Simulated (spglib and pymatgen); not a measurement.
# Zn$_{12}$Pt$_{7}$ structure problem

The cell below is in an arbitrary setting: basis, origin, orientation and order of atoms are not standard.

```cif
data_Pt14Zn24
_chemical_formula_sum 'Pt14 Zn24'
_space_group_name_H-M_alt 'P 1'
_space_group_IT_number 1
_cell_length_a 29.74357
_cell_length_b 29.61360
_cell_length_c 28.91278
_cell_angle_alpha 14.687
_cell_angle_beta 166.426
_cell_angle_gamma 152.249
loop_
_space_group_symop_operation_xyz
  'x, y, z'
loop_
_atom_site_label
_atom_site_type_symbol
_atom_site_fract_x
_atom_site_fract_y
_atom_site_fract_z
_atom_site_occupancy
Pt1 Pt 0.11323 0.46386 0.79034 1
Pt2 Pt 0.50863 0.03126 0.18574 1
Pt3 Pt 0.90403 0.59866 0.58114 1
Pt4 Pt 0.50863 0.53126 0.18574 1
Pt5 Pt 0.36003 0.17546 0.03714 1
Pt6 Pt 0.64843 0.38706 0.32554 1
Pt7 Pt 0.65723 0.88706 0.33434 1
Pt8 Pt 0.83043 0.25026 0.50754 1
Pt9 Pt 0.74883 0.75026 0.42594 1
Pt10 Pt 0.18683 0.81226 0.86394 1
Pt11 Pt 0.97843 0.09866 0.65554 1
Pt12 Pt 0.03883 0.96386 0.71594 1
Pt13 Pt 0.26843 0.31226 0.94554 1
Pt14 Pt 0.36883 0.67546 0.04594 1
Zn1 Zn 0.49703 0.67446 0.67414 1
Zn2 Zn 0.57903 0.23046 0.75614 1
Zn3 Zn 0.43823 0.83206 0.61534 1
Zn4 Zn 0.81343 0.60266 0.99054 1
Zn5 Zn 0.06103 0.10266 0.23814 1
Zn6 Zn 0.03983 0.73046 0.21694 1
Zn7 Zn 0.78343 0.88806 0.96054 1
Zn8 Zn 0.85503 0.43046 0.03214 1
Zn9 Zn 0.69943 0.52346 0.87654 1
Zn10 Zn 0.68383 0.03906 0.86094 1
Zn11 Zn 0.93043 0.24736 0.10754 1
Zn12 Zn 0.52023 0.38806 0.69734 1
Zn13 Zn 0.36383 0.93046 0.54094 1
Zn14 Zn 0.97743 0.33206 0.15454 1
Zn15 Zn 0.23383 0.17446 0.41094 1
Zn16 Zn 0.36263 0.31516 0.53974 1
Zn17 Zn 0.08683 0.81516 0.26394 1
Zn18 Zn 0.16223 0.63206 0.33934 1
Zn19 Zn 0.33343 0.02346 0.51054 1
Zn20 Zn 0.31783 0.53906 0.49494 1
Zn21 Zn 0.65463 0.74736 0.83174 1
Zn22 Zn 0.95623 0.95986 0.13334 1
Zn23 Zn 0.20383 0.45986 0.38094 1
Zn24 Zn 0.65343 0.13206 0.83054 1
```

Q: Determine the space group and list the independent atoms.

A: Orthorhombic, point group mmm, Pearson symbol oP38; the primitive cell holds 38 atoms. Sites, in one of the equivalent choices of origin:

Space group Pbam (No. 55); a = 6.981 Å, b = 28.779 Å, c = 2.778 Å, α = β = γ = 90.00°

```
atom  site  symmetry       x       y       z
----  ----  --------  ------  ------  ------
Zn      4h       ..m  0.3762  0.4286  0.5000
Zn      4h       ..m  0.3621  0.2839  0.5000
Zn      4h       ..m  0.3170  0.0078  0.5000
Zn      4h       ..m  0.1316  0.3568  0.5000
Zn      4h       ..m  0.2544  0.1008  0.5000
Zn      4h       ..m  0.2304  0.1992  0.5000
Pt      4g       ..m  0.0372  0.4326  0.0000
Pt      4g       ..m  0.0408  0.2810  0.0000
Pt      4g       ..m  0.4956  0.3558  0.0000
Pt      2a     ..2/m  0.0000  0.0000  0.0000
```

Structure: Materials Project mp-30857, relaxed with DFT. Worked out with spglib and pymatgen to 0.01 Å.
